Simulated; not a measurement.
composition Si15P, cell Si60P4, held well above this temperature first [in the run: it was liquid; mean temperature 2075 K (target 2090 K); density 2.44 g/cm³; mean pressure 0.6 GPa against a target of 0; one k-point, which a denser mesh shifts by 0.0 GPa in pressure and 0.10 eV/Å in forces]. The solute's share, one atom in sixteen, is far above doping levels in devices.

Problem. Sketch as numbers the mass-weighted velocity spectrum (vibrational or phonon density of states, unit area over THz) that PBE gives.

Solution. 
```tsv
f (THz)	total	P	Si
0.4	0.20	0.010	0.19
1.3	0.13	0.008	0.13
2.2	0.098	0.006	0.092
3.2	0.082	0.006	0.076
4.1	0.081	0.005	0.076
5.1	0.069	0.005	0.064
6.0	0.073	0.005	0.069
6.9	0.063	0.004	0.059
7.9	0.060	0.004	0.057
8.8	0.051	0.003	0.048
9.8	0.046	0.002	0.044
10.7	0.033	0.001	0.031
11.7	0.024	0.001	0.023
12.6	0.017	0.001	0.016
13.5	0.014	0.001	0.013
14.5	0.010	0.000	0.009
15.4	0.007	0.000	0.007
16.4	0.005	0.000	0.005
17.3	0.004	0.000	0.004
18.2	0.003	0.000	0.003
19.2	0.003	0.000	0.003
20.1	0.002	0.000	0.002
21.1	0.001	0.000	0.001
22.0	0.001	0.000	0.001
23.0	0.001	0.000	0.001
```
Each row is the mean over a bin 0.9 THz wide; the run resolves 0.5 THz.
